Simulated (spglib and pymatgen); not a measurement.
# NaVAsO5: one structure

NaVAsO5: monoclinic, a = 6.8071 Å, b = 8.8798 Å, c = 7.2144 Å, α = 90.00°, β = 114.61°, γ = 90.00°.

Q: Give the spacings of the planes (321) and (3 -1 3) and the angle between them.

A: d(321) = 1.643 Å, d(3 -1 3) = 1.249 Å, angle between normals 34.4°; both lie in the zone [7 -6 -9].

Q: Give the spacings of the planes (-2 1 3) and (3 0 -2) and the angle between them.

A: d(-2 1 3) = 2.218 Å, d(3 0 -2) = 2.209 Å, angle between normals 142.9°; both lie in the zone [-2 5 -3].

Q: Give the spacings of the planes (-2 3 1) and (110) and the angle between them.

A: d(-2 3 1) = 2.232 Å, d(110) = 5.077 Å, angle between normals 92.5°; both lie in the zone [-1 1 -5].

The structure is the DFT-relaxed one (GGA, GGA+U or r2SCAN) of Materials Project entry mp-17507. Analysis: spglib and pymatgen, 0.01 Å.
